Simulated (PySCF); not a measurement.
Gas-phase reaction: 2 Se(CH3)2 + CH4 = 2 H2Se + CH3C(CH3)2CH3

Computed with PySCF and rigid-rotor harmonic-oscillator thermochemistry at 1 bar. † marks an energy on the PBE0/def2-TZVP geometry and frequencies; other levels use their own. MP2 freezes the core. 6-31G* has spherical d functions here. All species are closed-shell singlets. Se: all electrons, no relativistic terms. MP2 isn't extrapolated to the basis-set limit; its ΔH°(298 K) is -95.0 kJ in def2-SVP and -32.3 kJ in def2-TZVPP. The harmonic model lacks anharmonicity and excited electronic states, which grow with temperature; levels with a mode under 35 cm⁻¹ are left out. Internal rotation in Se(CH3)2, CH3C(CH3)2CH3 is treated as a harmonic vibration of one conformer, which makes the entropy rough.

```csv
level,"ΔE electronic, kJ","ΔH°(298 K), kJ","ΔS°(298 K), J/K","ΔG°(2000 K), kJ"
BLYP/def2-TZVP†,13,-7,-42,71
HF/6-31G*,-16,-38,-43,40
MP2/def2-TZVPP†,-12,-32,-42,46
PBE0/def2-SVP†,-41,-61,-42,17
ωB97M-V/def2-TZVP†,-20,-41,-42,37
```
ΔH° is lowest at PBE0/def2-SVP† and highest at BLYP/def2-TZVP†. No reference value is set beside these.
